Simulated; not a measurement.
Refining one setting for NaCu3 (I4/mmm, 4 atoms in the cell)

```
NaCu3
1.0
   -1.90006     1.90006     3.90575
    1.90006    -1.90006     3.90575
    1.90006     1.90006    -3.90575
Na Cu
1 3
Direct
  0.00000   0.00000   0.00000
  0.75000   0.25000   0.50000
  0.25000   0.75000   0.50000
  0.50000   0.50000   0.00000
```

Level of theory: LDA (PW92), default PAW files made with PBE (plane waves).

The starting cell comes from a database of computed structures (which also holds hypothetical and non-ambient phases and stackings), without a prior relaxation at this level. Spin polarisation is off. In the base run, with a pressure of about -8 GPa the cell is away from its equilibrium volume at this level. The program's pressure includes its estimate of the finite-basis (Pulay) stress.

Held fixed: kpoints.mp_grid.grid = 12 12 12; hamiltonian.xc = lda; hamiltonian.pseudopotentials = {kind: paw} (the program's default PAW files); scf.occupations.method = cold; scf.occupations.width = 0.2 eV.

ΔF is the free energy per atom less that of the last row (840 eV).

The first pressure column holds the program's estimate of the finite-basis (Pulay) stress, which hides part of the cutoff error; the other is without it.

| basis.ecutwfc | ΔF (meV/atom) | pressure (GPa) | pressure at a fixed set of plane waves (GPa) | plane waves | iterations |
|---|---|---|---|---|---|
| 170 eV | 34546.6 | -13.19 | -1570.78 | 265 | 12 |
| 210 eV | 8682.3 | -4.99 | -489.69 | 405 | 10 |
| 250 eV | 1961.1 | -1.57 | -149.84 | 487 | 10 |
| 295 eV | 281.8 | -7.13 | -37.01 | 647 | 9 |
| 335 eV | ? | -7.59 | -12.63 | 779 | 9 |
| 380 eV | ? | -7.65 | -8.00 | 953 | 9 |
| 420 eV | 1.56 | -7.64 | -7.70 | 1073 | 9 |
| 485 eV | 0.61 | -7.64 | -7.68 | 1363 | 9 |
| 545 eV | 0.36 | -7.64 | -7.65 | 1607 | 9 |
| 630 eV | 0.19 | -7.64 | -7.65 | 2031 | 9 |
| 735 eV | 0.03 | -7.64 | -7.64 | 2549 | 9 |
| 840 eV | 0.00 | -7.64 | -7.64 | 3091 | 9 |

### Question
Complete the blanks.

### Answer

- 335 eV, ΔF (meV/atom): 35.0
- 380 eV, ΔF (meV/atom): 3.3

Keys are those of the program.
